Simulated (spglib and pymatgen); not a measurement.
**Pr$_{2}$Zn$_{17}$: one structure**

A powder of Pr2Zn17 is trigonal.

Simulated powder pattern, Cu Kα, λ = 1.54184 Å (kinematic, ideal powder, no thermal factors, no anomalous dispersion; the 18 strongest lines at most, above 1 %, up to 2θ = 90°):

```
2θ (°)  I/Imax (%)
------  ----------
28.53           26
33.43          9.2
34.62           37
35.87           26
40.19           64
40.49          100
41.29           15
41.38           35
41.59           20
45.45           36
58.37           13
59.05           17
66.02           15
73.04           18
74.85           20
86.81           10
87.58           13
88.55          7.1
```

### Question
Index the lines and give the lattice centring and cell parameters.

### Answer
Centring R, a = b = 8.975 Å, c = 13.093 Å, α = β = 90.00°, γ = 120.00°. Lines: 28.53° (1 1 -2 3), 33.43° (1 2 -3 2), 34.62° (3 0 -3 0), 35.87° (0 2 -2 4), 40.19° (2 2 -4 0), 40.49° (0 3 -3 3)+(3 0 -3 3), 41.29° (2 1 -3 4), 41.38° (0006), 41.59° (2 0 -2 5), 45.45° (2 2 -4 3), 58.37° (4 1 -5 3)+(1 4 -5 3), 59.05° (2 2 -4 6), 66.02° (3 3 -6 3), 73.04° (6 0 -6 0), 74.85° (0 3 -3 9)+(3 0 -3 9), 86.81° (4 4 -8 0), 87.58° (0 6 -6 6)+(6 0 -6 6), 88.55° (4 1 -5 9)+(1 4 -5 9). The structure behind the pattern has space group R-3m, hexagonal axes (No. 166); the lines alone need not fix it.

The structure is the DFT-relaxed one (GGA, GGA+U or r2SCAN) of Materials Project entry mp-30710. By spglib and pymatgen, symprec 0.01 Å.
